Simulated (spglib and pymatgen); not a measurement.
Space group I-4m2 (No. 119); a = 4.063 Å, b = 4.063 Å, c = 13.291 Å, α = 90.00°, β = 90.00°, γ = 90.00°

| atom | site | symmetry | x | y | z |
|---|---|---|---|---|---|
| K | 2a | -4m2 | 0.0000 | 0.0000 | 0.0000 |
| Li | 2c | -4m2 | 0.0000 | 0.5000 | 0.2500 |
| Mn | 2d | -4m2 | 0.5000 | 0.0000 | 0.2500 |
| S | 4e | 2mm. | 0.0000 | 0.0000 | 0.3506 |

Problem. How many optical modes are there at Γ, of which symmetry, and which show in IR and Raman spectra?

Solution. Point group -42m, 5 atoms in the primitive cell, 15 modes. Γ = A1 + 4B2 + 5E. Acoustic: B2 + E. IR active: 3B2 + 4E. Raman active: A1 + 3B2 + 4E. Silent: none. (Labels as in phonopy's character tables, standard setting.)

Coordinates from mp-753940 of the Materials Project (computed, not measured). By spglib and pymatgen, symprec 0.01 Å.
